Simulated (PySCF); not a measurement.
Gas-phase reaction: Al(CH3)2NH2 + C2H2 (acetylene) = Al(CH3)3 + HCN

Method: PySCF energies plus ideal-gas RRHO corrections (1 bar). † marks an energy on the PBE0/def2-TZVP geometry and frequencies; other levels use their own. MP2 freezes the core. 6-31G* has spherical d functions here. All species are closed-shell singlets. B3LYP is the form with VWN-RPA correlation. Al(CH3)2NH2: computed as isolated molecules; such fragments, hydroxides, amides, oligomers or adducts are transient or little studied in the gas. MP2 isn't extrapolated to the basis-set limit.

ωB97X-V/def2-TZVP† gives ΔH°(298 K) = -37 kJ.

Q: What do B3LYP/6-31G*, MP2/def2-TZVPP†, BLYP/def2-TZVP† give?

A: B3LYP/6-31G*: -60 kJ; MP2/def2-TZVPP†: -30 kJ; BLYP/def2-TZVP†: -32 kJ. For scale, ΔH°(298 K) is -37 kJ at this level, -31 kJ at ωB97M-V/def2-TZVP†, and runs from -67 to -18 kJ over the 18 levels computed.
